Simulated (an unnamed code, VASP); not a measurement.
# HfMoN2 (HfN-MoN rocksalt ordered along 001): VASP beside the unnamed code

Aim: how closely do two programs agree when they are given the same cell, functional and k mesh? The cell is generated by rule, not measured, and may not be a known phase. The cell is taken from a series of runs on this material, whose earlier steps may have relaxed, scaled, displaced or heated it; both programs get it as it stands.

Method: plane waves, with VASP 6.6.1 beside it; PBE, in the unnamed code.

The structure was built from a prototype and need not be the compound's stable phase.

### Step 1. The starting structure

It takes space group P4/mmm (No. 123, tetragonal). The conventional cell has a = 3.138 Å, b = 3.138 Å, c = 4.466 Å, α = 90.00°, β = 90.00°, γ = 90.00°. Nearest to Hf lie 6 N at 2.22 to 2.23 Å. Nearest to N lie 4 Hf at 2.22 Å and 2 Mo at 2.23 Å. N has 4 Mo at 2.22 Å and 2 Hf at 2.23 Å nearest. Mo has 6 N at 2.22 to 2.23 Å nearest. Farther neighbours and most contacts between anions are not listed.

### Step 2. The unnamed code: relaxation of cell and atoms, PBE, pair 1

The unnamed code runs on its default PAW (the set named soft_2) files.

The relaxed volume is the usual yardstick between codes: in a stiff, nearly cubic crystal its relative difference is about their pressure difference at one cell divided by the bulk modulus.

Input file input.yaml:

```yaml
crystal:
  lattice:
    - [2.2188556392, 2.2188556392, 0.0]
    - [-2.2188556392, 2.2188556392, 0.0]
    - [0.0, 0.0, 4.4661279023]
  atoms:
    - { symbol: Hf, position: [0.0, 0.0, 0.0] }
    - { symbol: "N", position: [0.5, 0.5, 0.0] }
    - { symbol: Mo, position: [0.5, 0.5, 0.5] }
    - { symbol: "N", position: [0.0, 0.0, 0.5] }
kpoints:
  mp_grid: { grid: [8, 8, 6] }
hamiltonian:
  xc: pbe
scf:
  occupations: { method: methfessel_paxton, width: 0.2 }
output:
  forces: true
  stress: true
  eigenvalues: true
relax:
  adjacent_minimum: "off"
  f_tol: 0.001
  max_steps: 60
  cell: { stress_tol: 0.01 }
```

Run with:

```console
dft run input.yaml --threads 4 --pin off --max-ram 16384MiB --backend cpu --events-out ev --progress --plain --runs-dir out
```

Numbers of over 12 decimals in the logs are rounded to 6 here.

The program printed:

```text
Engine: dft, aarch64-unknown-linux-gnu
Pseudopotentials: kind: paw
Pseudopotential: Hf, paw, valence charge 26, recommended cutoff 420 eV (normal), Hf.paw
Pseudopotential: N, paw, valence charge 5, recommended cutoff 420 eV (normal), N.paw
Pseudopotential: Mo, paw, valence charge 14, recommended cutoff 420 eV (normal), Mo.paw
Functional definition: PBE
  parameter kappa = 0.804
  parameter beta = 0.066725
  exchange = pbe_x(kappa = kappa, mu = beta*pi^2/3)
  correlation = pbe_c(beta = beta)
Crystal: 4 atoms, lattice volume = 43.976 Å³
Basis set: ecut = 420 eV, 855 PW (Γ), exchange–correlation on 48×48×60 points (8 copies of the dense FFT grid, shifted against one another)
Bands: 30, of which v1, the nominal top of the filled ones, is band 25 counted from 1 (24 counted from 0)
Symmetry: 16 space group operations
Space group: P4/mmm (ITA 123), of the structure as read, at distance tolerance 3.5e-5 Å
k-points: 60 of 384
Non-local potential: Hf, projectors of the file, l = 0: 3, l = 1: 2, l = 2: 2, l = 3: 3
Non-local potential: N, projectors of the file, l = 0: 2, l = 1: 2, l = 2: 1
Non-local potential: Mo, projectors of the file, l = 0: 3, l = 1: 2, l = 2: 2, l = 3: 1
PAW form: soft (Blöchl's): semilocal exchange-correlation on the pseudo side does not see the compensation charge
PAW one-centre angular grid: Hf, 590 points (default); XC on 64 Gauss nodes
PAW one-centre angular grid: N, 110 points (default); XC on 64 Gauss nodes
PAW one-centre angular grid: Mo, 590 points (default); XC on 64 Gauss nodes
Initial density: superposition of atomic densities (neutral atoms: chi_scale 0, normalization atom), corrected by the library's trained network
Initial wavefunctions: pseudopotential atomic-orbital guess
Functional: x = pbe(κ = 0.804, μ = 0.219515), c = pbe(β = 0.066725)
SCF iter   1: F=—  HF=-21448.837011 eV  |F-HF|=—  |Δ(HF+E_count)|=         —  Δρ=5.60e-3  dr2=9.66e-3  ethr=1.77e-3  ⟨swp⟩=5.0  Hψ=6079  notcnv=0
preconditioner: auto → Kerker (q_TF=auto, 2.787 Å⁻¹)  [metal: Δε(μ)=0.032 eV  Ē_g=17.833 eV  σ=0.200 eV  W_gap=0.13  n_scr=14 (ndim 8)  ℏωp=38.0 eV  f_vac=0.000  D(μ)=4.11/eV (n_scr^D=48)]
SCF iter   2: F=—  HF=-21448.836946 eV  |F-HF|=—  |Δ(HF+E_count)|=   6.42e-5  S|Δr|=    0.00e0  Δρ=2.90e-3  dr2=3.13e-3  ethr=1.93e-5  ⟨swp⟩=2.0  Hψ=2674  notcnv=0
SCF iter   3: F=—  HF=-21448.836622 eV  |F-HF|=—  |Δ(HF+E_count)|=   3.24e-4  S|Δr|=    0.00e0  Δρ=4.61e-4  dr2=1.45e-4  ethr=6.26e-6  ⟨swp⟩=2.5  Hψ=3141  notcnv=0
SCF iter   4: F=—  HF=-21448.836585 eV  |F-HF|=—  |Δ(HF+E_count)|=   3.73e-5  S|Δr|=    0.00e0  Δρ=2.67e-4  dr2=2.60e-5  ethr=2.91e-7  ⟨swp⟩=2.0  Hψ=3245  notcnv=0
SCF iter   5: F=—  HF=-21448.836719 eV  |F-HF|=—  |Δ(HF+E_count)|=   1.35e-4  S|Δr|=    0.00e0  Δρ=9.45e-5  dr2=3.63e-6  ethr=5.20e-8  ⟨swp⟩=2.4  Hψ=2981  notcnv=0
SCF iter   6: F=—  HF=-21448.836719 eV  |F-HF|=—  |Δ(HF+E_count)|=   3.32e-7  S|Δr|=    0.00e0  Δρ=2.08e-5  dr2=3.07e-7  ethr=7.26e-9  ⟨swp⟩=1.7  Hψ=2261  notcnv=0
SCF iter   7: F=-21448.836719 eV  HF=-21448.836719 eV  |F-HF|=1.63e-8  |Δ(HF+E_count)|=   3.51e-8  S|Δr|=    0.00e0  Δρ=5.13e-6  dr2=1.97e-8  ethr=2.00e-10  ⟨swp⟩=4.5  Hψ=6406  notcnv=0
SCF 1 converged in 7 iterations: F = -21448.836719 eV  dr2 = 1.97e-8
  greatest PAW one-centre occupation: 0.998 electrons in one spin orbital (limit 2), on the Hf atom at site 0 (counted from 0), in its partial waves of l = 0
relax step   1: F+E_penalty+E_count = -21448.83671886 eV  Δ(F+E_penalty+E_count) = +0.000e0 eV  max|allowed force component| = 1.390e-29 eV/Å  Δτ_max = 0.0000 Å  P = +0.233 GPa  Ω = 43.976 Å³  (7 SCF iters, dr2 threshold 1.00e-7 eV, accepted)
[...]
relax step   2: F+E_penalty+E_count = -21448.83672368 eV  Δ(F+E_penalty+E_count) = -4.820e-6 eV  max|allowed force component| = 5.029e-30 eV/Å  Δτ_max = 0.0000 Å  P = -0.084 GPa  Ω = 44.023 Å³  energy of the carried Pulay correction = -1.474e-4 eV  (5 SCF iters, dr2 threshold 4.00e-7 eV, accepted)
[...]
relax step   3: F+E_penalty+E_count = -21448.83678765 eV  Δ(F+E_penalty+E_count) = -6.398e-5 eV  max|allowed force component| = 1.459e-29 eV/Å  Δτ_max = 0.0000 Å  P = +0.017 GPa  Ω = 44.007 Å³  energy of the carried Pulay correction = -9.836e-5 eV  (4 SCF iters, dr2 threshold 1.46e-7 eV, accepted)
[...]
relax step   4: F+E_penalty+E_count = -21448.83677992 eV  Δ(F+E_penalty+E_count) = +7.734e-6 eV  max|allowed force component| = 9.861e-30 eV/Å  Δτ_max = 0.0000 Å  P = +0.000 GPa  Ω = 44.009 Å³  energy of the carried Pulay correction = -1.064e-4 eV  (4 SCF iters, dr2 threshold 2.48e-9 eV, accepted)
[...]
relax step   5: F+E_penalty+E_count = -21448.83688470 eV  Δ(F+E_penalty+E_count) = -1.048e-4 eV  max|allowed force component| = 2.406e-29 eV/Å  Δτ_max = 0.0000 Å  P = +0.003 GPa  Ω = 44.009 Å³  stress off target by 4.91e-3 GPa  SCF on the basis re-selected at this cell (its energy is not comparable with the rows above)  (7 SCF iters)
basis re-selected at this cell: Δ(F+E_penalty+E_count) = -1.048e-4 eV, ΔP = +0.003 GPa vs the last step (what re-selecting the basis moved, of the pressure what is left beyond the Pulay correction that the steps carried, after the strain that the cell walked since its last selection, with what the two solves' SCF thresholds leave and, on support functions, any second-order correction that the steps lacked; it is no m [...]
SCF converged after 7 iterations
Stability not checked: this state was not tested for a lower state beside it, because cold or Methfessel-Paxton smearing, or corrected tetrahedra, fill the levels in a way that the test cannot read (fill_not_monotonic; see scf.lower_state_search)
Free energy (F): -21448.836885 eV
Harris-Foulkes:  -21448.836885 eV  (|F-HF|=0.00e0)
Internal energy: -21448.822535 eV  (E = F + TS)
E sigma→0 (E₀):  -21448.833297 eV
Entropy (-TS):   -0.014350 eV (-3.587 meV/atom)
Fermi energy:    22.058999 eV
--- Per-component energies (eV) ---
  E_band       = 134.436216
  E_kinetic    = 1129.186403
  E_local      = -6033.697975  (includes V_loc(G=0)·N_el)
  E_nonlocal   = -1009.412224
  E_hartree    = 2728.712338
  E_xc         = -605.197334
  E_vxc        = -650.284500  (∫ρ·V_xc dr)
  E_paw        = -10383.388926  (= ΣΔE_a)
  E_vpaw       = 1241.219580  (= ΣTr[D̂ρ^β])
  E_aug_tail   = 0.000245  (compensation charges beyond the density's cutoff)
  E_ewald      = -7275.025061
  E_smearing   = -0.014350  (= −TS)
  E_closure    = -0.000000  (closes the sum)
  Σ components = -21448.836885   (vs F -21448.836885, Δ=0.00e0)
--- Forces (eV/Å), atoms counted from 1 ---
  atom   1  Hf     0.00000000     0.00000000     0.00000000
  atom   2  N     -0.00000000    -0.00000000     0.00000000
  atom   3  Mo    -0.00000000     0.00000000     0.00000000
  atom   4  N      0.00000000     0.00000000     0.00000000
  max |Σ_I F_I| component: 3.00e-29 eV/Å
--- Stress (GPa, compression-positive) ---
        0.004908       0.000000       0.000000
       -0.000000       0.004908       0.000000
        0.000000       0.000000      -0.000348
  P = ⅓ Tr σ = 0.0032 GPa (0.032 kbar)
--- Band table (eV; the first three rows and the last of 60) ---
  k-point 0: bands = [... 21 lower, 19.2300, 19.2441, 19.2441, 20.3767, 20.3767, 20.8561, 21.6172, 22.0435, ... 1 higher]
  k-point 1: bands = [... 21 lower, 18.3579, 18.8146, 18.8146, 20.5966, 21.0573, 21.0573, 21.6507, 23.0704, ... 1 higher]
  k-point 2: bands = [... 21 lower, 18.2218, 18.3626, 18.3626, 20.0263, 21.7211, 22.1166, 22.1166, 23.9294, ... 1 higher]
  k-point 59: bands = [... 21 lower, 16.5198, 16.5198, 21.6122, 21.6122, 23.4241, 23.4241, 23.4723, 24.1684, ... 1 higher]
--- Relaxed structure (4 steps of the walk, 4 accepted, 1 SCFs on fresh bases) ---
  F+E_penalty+E_count = -21448.83688470 eV   max|allowed force component| = 2.406e-29 eV/Å   (the final SCF, on the basis selected at the relaxed cell)
  cell:  # Å, volume = 44.0094 Å³
    - [2.220807, 2.220807, 0.0]
    - [-2.220807, 2.220807, 0.0]
    - [0.0, 0.0, 4.461634]
  atoms:
    - { symbol: Hf, position: [0, 0, 0.0] }
    - { symbol: N, position: [0.5, 0.5, 0.0] }
    - { symbol: Mo, position: [0.5, 0.5, 0.5] }
    - { symbol: N, position: [0, 0, 0.5] }
```

Run time: 5.8 s. Hardware: 4 threads of Arm Neoverse V2, shared host; peak memory 0.42 GiB.

The column dr2 measures how far the density is from self-consistency, as an energy; F and HF (Harris–Foulkes) agree once it is small.

### Step 3. VASP: relaxation of cell and atoms, PBE, pair 1

The same cell, functional, mesh and smearing now go to VASP, with its own data sets.

Lines of VASP's logs that name or quote its potential files are left out.

Input file INCAR:

```
SYSTEM = HfMoN2
PREC = Accurate
ENCUT = 600
EDIFF = 1E-07
NELM = 120
ISMEAR = 1
SIGMA = 0.2
LREAL = .FALSE.
ALGO = Normal
GGA = PE
NBANDS = 23
LASPH = .TRUE.
LORBIT = 11
LWAVE = .FALSE.
LCHARG = .FALSE.
ISIF = 3
IBRION = 2
NSW = 80
EDIFFG = -0.005
GGA_COMPAT = .FALSE.
NELMIN = 4
KPAR = 2
```

Input file POSCAR:

```
HfMoN2
1.0
    2.2188560000      2.2188560000      0.0000000000
   -2.2188560000      2.2188560000      0.0000000000
    0.0000000000      0.0000000000      4.4661280000
Hf N Mo
1 2 1
Direct
    0.0000000000      0.0000000000      0.0000000000
    0.5000000000      0.5000000000      0.0000000000
    0.0000000000      0.0000000000      0.5000000000
    0.5000000000      0.5000000000      0.5000000000
```

Input file KPOINTS:

```
Automatic mesh
0
Gamma
8 8 6
0 0 0
```

The projector-augmented-wave data sets are Hf_pv, N and Mo_sv (PBE family, release 64).

Run with:

```console
mpirun -np 2 vasp_std
```

The program printed:

```text
[banner, memory and clock lines left out]
running    2 mpi-ranks, on    1 nodes
 distrk:  each k-point on    1 cores,    2 groups
 distr:  one band on    1 cores,    1 groups

 POSCAR found type information on POSCAR HfN Mo
 POSCAR found :  3 types and       4 ions
 LDA part: xc-table for (Slater+PW92), standard interpolation
 POSCAR, INCAR and KPOINTS ok, starting setup
 FFT: planning ... GRIDC
 FFT: planning ... GRID_SOFT
 FFT: planning ... GRID
 WAVECAR not read
 entering main loop
       N       E                     dE             d eps       ncg     rms          rms(c)
DAV:   1     0.276008168633E+03    0.27601E+03   -0.21656E+04  2760   0.168E+03
DAV:   2    -0.342854160618E+02   -0.31029E+03   -0.29962E+03  3279   0.444E+02
DAV:   3    -0.477120674011E+02   -0.13427E+02   -0.13205E+02  3510   0.893E+01
DAV:   4    -0.478848208299E+02   -0.17275E+00   -0.17204E+00  3209   0.103E+01
DAV:   5    -0.478875904828E+02   -0.27697E-02   -0.27674E-02  3683   0.103E+00    0.603E+01
DAV:   6    -0.421501391739E+02    0.57375E+01   -0.42414E+01  3295   0.401E+01    0.409E+01
DAV:   7    -0.416480903938E+02    0.50205E+00   -0.10654E+01  3261   0.214E+01    0.306E+01
DAV:   8    -0.413248457558E+02    0.32324E+00   -0.33622E+00  3189   0.112E+01    0.249E+00
DAV:   9    -0.412356242263E+02    0.89222E-01   -0.30464E-01  3318   0.338E+00    0.132E+00
DAV:  10    -0.412352351863E+02    0.38904E-03   -0.27237E-02  3537   0.105E+00    0.143E+00
DAV:  11    -0.412343370347E+02    0.89815E-03   -0.20224E-03  3453   0.359E-01    0.409E-01
DAV:  12    -0.412341261424E+02    0.21089E-03   -0.19509E-03  3380   0.250E-01    0.739E-02
DAV:  13    -0.412341124359E+02    0.13706E-04   -0.68721E-05  3364   0.590E-02    0.635E-02
DAV:  14    -0.412341097041E+02    0.27318E-05   -0.66984E-06  3370   0.179E-02    0.229E-02
DAV:  15    -0.412341096800E+02    0.24079E-07   -0.87319E-07  3451   0.536E-03
   1 F= -.41234110E+02 E0= -.41229328E+02  d E =-.412341E+02
[...]
2 F= -.41232435E+02 E0= -.41227846E+02  d E =0.167432E-02
[...]
3 F= -.41235035E+02 E0= -.41230324E+02  d E =-.925618E-03
[...]
4 F= -.41235078E+02 E0= -.41230395E+02  d E =-.430405E-04
 trial-energy change:   -0.000043  1 .order   -0.000044   -0.000137    0.000050
 step:   0.6384(harm=  0.6420)  dis= 0.00000  next Energy=   -41.235085 (dE=-0.498E-04)
 bond charge predicted
       N       E                     dE             d eps       ncg     rms          rms(c)
DAV:   1    -0.412351271633E+02   -0.48794E-04   -0.15114E-03  2795   0.311E-01    0.741E-02
DAV:   2    -0.412350924582E+02    0.34705E-04   -0.47920E-05  3349   0.514E-02    0.300E-02
DAV:   3    -0.412350858087E+02    0.66495E-05   -0.13484E-05  3407   0.239E-02    0.939E-03
DAV:   4    -0.412350851783E+02    0.63037E-06   -0.20696E-06  3371   0.103E-02    0.574E-03
DAV:   5    -0.412350852079E+02   -0.29528E-07   -0.28665E-07  2668   0.403E-03
   5 F= -.41235085E+02 E0= -.41230394E+02  d E =-.499094E-04
 curvature:  -0.33 expect dE=-0.155E-08 dE for cont linesearch -0.153E-08
 trial: gam=-0.00542 g(F)=  0.102E-59 g(S)=  0.467E-08 ort = 0.863E-06 (trialstep = 0.828E+00)
 search vector abs. value=  0.161E-09
 reached required accuracy - stopping structural energy minimisation
```

Hardware: 2 MPI ranks of AMD EPYC 9R14 (Zen 4), shared host.

OUTCAR, selected parts (step 3):

```text
ion  position               nearest neighbor table
   1  0.000  0.000  0.000-   2 2.22   2 2.22   2 2.22   2 2.22   3 2.23   3 2.23   4 3.15   4 3.15
                             4 3.15   4 3.15   4 3.15   4 3.15   4 3.15   4 3.15
   2  0.500  0.500  0.000-   1 2.22   1 2.22   1 2.22   1 2.22   4 2.23   4 2.23
   3  0.000  0.000  0.500-   4 2.22   4 2.22   4 2.22   4 2.22   1 2.23   1 2.23
   4  0.500  0.500  0.500-   3 2.22   3 2.22   3 2.22   3 2.22   2 2.23   2 2.23   1 3.15   1 3.15
                             1 3.15   1 3.15   1 3.15   1 3.15   1 3.15   1 3.15

  LATTYP: Found a simple tetragonal cell.
 ALAT       =     3.1379362482
 C/A-ratio  =     1.4232691957

 Subroutine GETGRP returns: Found 16 space group operations
 (whereof 16 operations were pure point group operations)

The static configuration has the point symmetry D_4h.

 Found     60 irreducible k-points:

   k-points           NKPTS =     60   k-points in BZ     NKDIM =     60   number of bands    NBANDS=     23

   dimension x,y,z NGX =    28 NGY =   28 NGZ =   36
   dimension x,y,z NGXF=    56 NGYF=   56 NGZF=   72

   ENCUT  =  600.0 eV  44.10 Ry    6.64 a.u.   6.27  6.27  8.92*2*pi/ulx,y,z

   NELECT =      34.0000    total number of electrons

 k-points in reciprocal lattice and weights: Automatic mesh
   0.00000000  0.00000000  0.00000000       0.003
   0.12500000  0.00000000  0.00000000       0.010
   0.25000000  0.00000000  0.00000000       0.010
   0.37500000  0.00000000  0.00000000       0.010
   0.50000000  0.00000000  0.00000000       0.005
   0.12500000  0.12500000  0.00000000       0.010
   0.25000000  0.12500000  0.00000000       0.021
   0.37500000  0.12500000  0.00000000       0.021
   0.50000000  0.12500000  0.00000000       0.010
[...]
0.50000000  0.37500000  0.50000000       0.010
   0.50000000  0.50000000  0.50000000       0.003

 average (electrostatic) potential at core
       1 -32.4895       2 -59.3789       3 -59.5460       4 -72.3062

 E-fermi :  10.4709

 k-point     1 :       0.0000    0.0000    0.0000
  band No.  band energies     occupation
    ...
     17       8.7860      2.00000
     18       8.7860      2.00000
     19       9.2750      2.00000
     20      10.0282      2.00756
     21      10.4696      1.01150
     22      13.2122     -0.00000
     23      14.0099     -0.00000

 k-point     2 :       0.1250    0.0000    0.0000
  band No.  band energies     occupation
    ...
     15       7.0220      2.00000
     16       7.4709      2.00000
     17       8.9107      2.00000
     18       9.2372      2.00000
     19       9.9560      2.00165
     20      10.8721     -0.01569
     21      11.2429     -0.00000
     22      13.9037     -0.00000
     23      14.2576     -0.00000

 k-point     3 :       0.2500    0.0000    0.0000
  band No.  band energies     occupation
    ...
     14       5.6426      2.00000
     15       6.1248      2.00000
     16       8.7364      2.00000
     17       9.2515      2.00000
     18       9.9233      2.00075
     19      11.2363     -0.00000
     20      11.5762     -0.00000
     21      13.2904     -0.00000
     22      13.6493     -0.00000
     23      13.8906     -0.00000

  Total        0.0003392      0.0003392     -0.0003961      0.0000000      0.0000000     -0.0000000
  in kB        0.0124121      0.0124121     -0.0144968      0.0000000      0.0000000     -0.0000000
  external PRESSURE =       0.0034424 kB  Pullay stress =       0.0000000 kB

  energy-cutoff  :      600.00
  volume of cell :       43.78
      direct lattice vectors                 reciprocal lattice vectors
     2.217186630  2.217186630  0.000000000     0.225511012  0.225511012 -0.000000000
    -2.217186630  2.217186630  0.000000000    -0.225511012  0.225511012  0.000000000
     0.000000000  0.000000000  4.452873079    -0.000000000 -0.000000000  0.224574108

 POSITION                                       TOTAL-FORCE (eV/Angst)
 -----------------------------------------------------------------------------------
      0.00000      0.00000      0.00000         0.000000     -0.000000      0.000000
      0.00000      2.21719      0.00000         0.000000     -0.000000      0.000000
      0.00000      0.00000      2.22644         0.000000     -0.000000      0.000000
      0.00000      2.21719      2.22644        -0.000000      0.000000      0.000000
 -----------------------------------------------------------------------------------
    total drift:                               -0.000000      0.000000      0.000000

  FREE ENERGIE OF THE ION-ELECTRON SYSTEM (eV)
  ---------------------------------------------------
  free  energy   TOTEN  =       -41.2350852079 eV

  energy  without entropy=      -41.2210116439  energy(sigma->0) =      -41.23039402

 reached required accuracy - stopping structural energy minimisation

 total charge
# of ion       s       p       d       tot
------------------------------------------
    1        0.305   6.619   1.747   8.671
    2        1.232   2.515   0.000   3.747
    3        1.229   2.477   0.000   3.707
    4        2.239   6.177   3.936  12.352
--------------------------------------------------
tot          5.005  17.789   5.683  28.477

[... 3 further parts left out ...]
```

### Step 4. Side by side

Known differences besides the potentials themselves: the data sets hold 50 valence electrons in the unnamed code (on its default PAW (the set named soft_2) files) and 34 in VASP; the cutoff is 420 eV in the unnamed code and 600 eV in VASP; the unnamed code adds a Pulay correction to the stress that steers its cell, VASP none. Total energies have different zeros and are not compared.

Both answers:

```csv
quantity,unnamed code,VASP,difference
volume (Å³),44.01,43.78,+0.52 %
"edge a after relaxation, in the typed setting (Å)",3.141,3.136,+0.16 %
"edge c after relaxation, in the typed setting (Å)",4.462,4.453,+0.20 %
```

(Part 1 of 2 ends here.)

[Lines on the potential files, build, host, timing and source positions are cut from VASP's logs without a mark.]

[Logs are printed without paths, hosts, clocks, repeated set-up lines and the standing remarks that a program may print on its own settings, such as how far it seeks lower states.]

[Hosts, paths, dates, database ids (printed as entryN), source tags and the programs' standing remarks are cut or masked in the printed files.]

[VASP runs that did not converge can be left out without a line of their own.]
